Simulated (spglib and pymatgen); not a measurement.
**Pr2(CuSn2)3 structure problem**

Pr₂(CuSn₂)₃: tetragonal, a = 4.4858 Å, b = 4.4858 Å, c = 26.2013 Å, α = 90.00°, β = 90.00°, γ = 90.00°.

Q: Compute d for (3 2 -2) and (313) and their interplanar angle.

A: d(3 2 -2) = 1.239 Å, d(313) = 1.400 Å, angle between normals 21.1°; both lie in the zone [8 -15 -3].

Q: Give the spacings of the planes (223) and (322) and the angle between them.

A: d(223) = 1.560 Å, d(322) = 1.239 Å, angle between normals 12.2°; both lie in the zone [-2 5 -2].

Q: Compute d for (203) and (-2 3 0) and their interplanar angle.

A: d(203) = 2.172 Å, d(-2 3 0) = 1.244 Å, angle between normals 122.5°; both lie in the zone [-3 -2 2].

Structure: Materials Project mp-1205484, relaxed with DFT. Analysis: spglib and pymatgen, 0.01 Å.
